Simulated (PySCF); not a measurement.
Gas-phase reaction: 2 InI₃ + InH₃ = 3 InH + 3 I₂

Method: PySCF energies plus ideal-gas RRHO corrections (1 bar). † marks an energy on the PBE0/def2-TZVP geometry and frequencies; other levels use their own. All species are closed-shell singlets. I, In: scalar-relativistic def2 core potential, no spin-orbit coupling. InH₃, InH: computed as isolated molecules; such fragments, hydroxides, amides, oligomers or adducts are transient or little studied in the gas. The harmonic model lacks anharmonicity and excited electronic states, which grow with temperature; levels with a mode under 35 cm⁻¹ are left out. Soft modes under 120 cm⁻¹ make the harmonic entropy rough for InI₃.

| level | ΔE electronic, kJ | ΔH°(298 K), kJ | ΔS°(298 K), J/K | ΔG°(2000 K), kJ |
|---|---|---|---|---|
| PBE/def2-SVP | 807 | 789 | 373 | 78 |
| PBE/def2-TZVP† | 785 | 766 | 376 | 48 |
| PBE0/def2-QZVP† | 842 | 823 | 376 | 106 |
| r2SCAN/def2-TZVP† | 889 | 869 | 376 | 152 |
| ωB97M-V/def2-TZVP† | 862 | 843 | 376 | 126 |
| ωB97X-V/def2-TZVP† | 887 | 868 | 376 | 151 |
ΔH° is lowest at PBE/def2-TZVP† and highest at r2SCAN/def2-TZVP†. No reference value is set beside these.
